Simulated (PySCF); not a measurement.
Gas-phase reaction: 2 SiF2(OH)2 = SiF(OH)3 + SiOF2 + HF

Energies from PySCF, thermal terms from the rigid-rotor harmonic-oscillator model, ideal gas at 1 bar. † marks an energy on the PBE0/def2-TZVP geometry and frequencies. CCSD(T) freezes the core. All species are closed-shell singlets. B3LYP is the form with VWN-RPA correlation. SiF2(OH)2, SiF(OH)3, SiOF2: computed as isolated molecules; such fragments, hydroxides, amides, oligomers or adducts are transient or little studied in the gas. CCSD(T) isn't extrapolated to the basis-set limit.

```csv
level,"ΔH°(298 K), kJ"
B3LYP/def2-TZVP†,?
BLYP/def2-TZVP†,335
CCSD(T)/def2-SVP†,372
CCSD(T)/def2-TZVPP†,375
HF/def2-TZVP†,418
PBE0/def2-QZVP†,?
PBE0/def2-SVP†,?
ωB97X-V/def2-TZVP†,?
```

### Question
Complete the blanks.

### Answer

- B3LYP/def2-TZVP†, ΔH°(298 K), kJ: 366
- PBE0/def2-QZVP†, ΔH°(298 K), kJ: 377
- PBE0/def2-SVP†, ΔH°(298 K), kJ: 389
- ωB97X-V/def2-TZVP†, ΔH°(298 K), kJ: 387
